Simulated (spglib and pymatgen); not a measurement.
**HoAsPd in Pnma**

Space group Pnma (No. 62); a = 7.028 Å, b = 4.095 Å, c = 7.894 Å, α = 90.00°, β = 90.00°, γ = 90.00°

```tsv
atom	site	symmetry	x	y	z
Ho	4c	.m.	0.0320	0.2500	0.1925
As	4c	.m.	0.2461	0.2500	0.8798
Pd	4c	.m.	0.1427	0.2500	0.5632
```

### Question
What layers does a cut along (001) meet, and what is the surface unit cell?

### Answer
Surface mesh 4.095 Å × 7.028 Å, angle 90.0°, area 28.78 Å². The stacking repeats (up to a lateral shift) every 7.894 Å. Layers (atoms within 0.1 Å grouped), per mesh:

```csv
layer,height (Å),atoms,gap to next (Å)
1,0.00,Pd,0.45
2,0.45,As,0.57
3,1.02,Ho,0.91
4,1.93,Ho,0.57
5,2.50,As,0.45
6,2.95,Pd,1.00
7,3.95,Pd,0.45
8,4.40,As,0.57
9,4.97,Ho,0.91
10,5.88,Ho,0.57
11,6.45,As,0.45
12,6.90,Pd,1.00
```

The structure is the DFT-relaxed one (GGA, GGA+U or r2SCAN) of Materials Project entry mp-8952. (spglib and pymatgen; tolerance 0.01 Å.)
